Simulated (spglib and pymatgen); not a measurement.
The cell below is in an arbitrary setting: basis, origin, orientation and order of atoms are not standard.

```xyz
24
Lattice="2.9402 -10.7224 -5.5164 -8.2254 -4.5453 7.4427 3.8717 -2.2981 -7.5915" Properties=species:S:1:pos:R:3 pbc="T T T"
Cl    -2.0115    -4.7616    -0.3702
Cl     2.1012    -2.4890    -4.0915
Cu     5.5071    -8.9992   -10.6455
Cu     1.3944   -11.2719    -6.9241
F      1.6735    -7.8184    -4.4016
F      0.1457   -11.6253    -5.7488
F      0.9287   -14.1403    -6.7946
F     -0.5223   -15.0857    -5.2942
F     -3.4792    -9.6702    -0.5828
F     -2.0116    -6.1053     0.5379
F     -4.5952    -6.7065     2.9421
F      2.3964   -10.5754    -5.6739
F      0.8151   -11.1658    -3.5738
F      4.6632   -11.6431    -9.7743
F     -0.9994   -13.2736    -3.3582
F      2.6431   -10.9184    -8.0995
F      3.5124   -13.5391    -9.1988
F     -0.5605    -5.1599    -0.9626
F     -3.6498   -14.0017     0.5018
F     -1.8979    -9.0798    -2.6830
F      2.5669    -6.2439    -6.7585
F     -5.7460    -8.6025     3.5175
F     -0.0834    -6.9720    -2.8986
F     -2.7563   -12.4272    -1.8552
```

### Question
Find the space group, the conventional cell and the occupied Wyckoff positions.

### Answer
Monoclinic, point group 2/m, Pearson symbol mP24; the primitive cell holds 24 atoms. Sites, in one of the equivalent choices of origin:

Space group P2₁/c (No. 14); a = 4.3768 Å, b = 8.8262 Å, c = 8.1123 Å, α = 90.00°, β = 97.14°, γ = 90.00°

| atom | site | symmetry | x | y | z |
|---|---|---|---|---|---|
| Cu | 2a | -1 | 0.0000 | 0.0000 | 0.0000 |
| Cl | 2d | -1 | 0.5000 | 0.0000 | 0.5000 |
| F | 4e | 1 | 0.3297 | 0.6062 | 0.1229 |
| F | 4e | 1 | 0.2856 | 0.3584 | 0.0389 |
| F | 4e | 1 | 0.7519 | 0.4511 | 0.1546 |
| F | 4e | 1 | 0.0311 | 0.6662 | 0.3854 |
| F | 4e | 1 | 0.2377 | 0.4074 | 0.3744 |

Structure: Materials Project mp-29279, relaxed with DFT. (spglib and pymatgen; tolerance 0.01 Å.)
